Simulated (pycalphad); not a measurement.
CALPHAD calculation (pycalphad, COST 507 light-alloy database (1999)), 1 atm. The database dates from 1999; later assessments differ in places, in temperatures and in the compounds included. Amounts are mole fractions of atoms.

Q: Give the equilibrium state of Al-40.77Sn (wt.%) at 780 K.

A: 
```
T = 780.00 K, P = 101325 Pa, N = 1 mol of atoms
G = -32313 J/mol, H = 15433 J/mol, S = 61.21 J/(mol K)  (SER reference)
chemical potentials (J/mol): Al -29090, Sn -52911
phase             fraction      x(Al)      x(Sn)
FCC_A1              0.8132     0.9986     0.0014
LIQUID              0.1868     0.2817     0.7183
```

Q: Give the equilibrium state of Al-40.77Sn (wt.%) at 500 K.

A: 
```
T = 500.00 K, P = 101325 Pa, N = 1 mol of atoms
G = -17154 J/mol, H = 5312 J/mol, S = 44.93 J/(mol K)  (SER reference)
chemical potentials (J/mol): Al -15579, Sn -27220
phase             fraction      x(Al)      x(Sn)
FCC_A1              0.8634     1.0000   3.71e-05
BCT_A5              0.1366     0.0098     0.9902
```

FCC_A1 is fcc; BCT_A5 is bct (Sn).
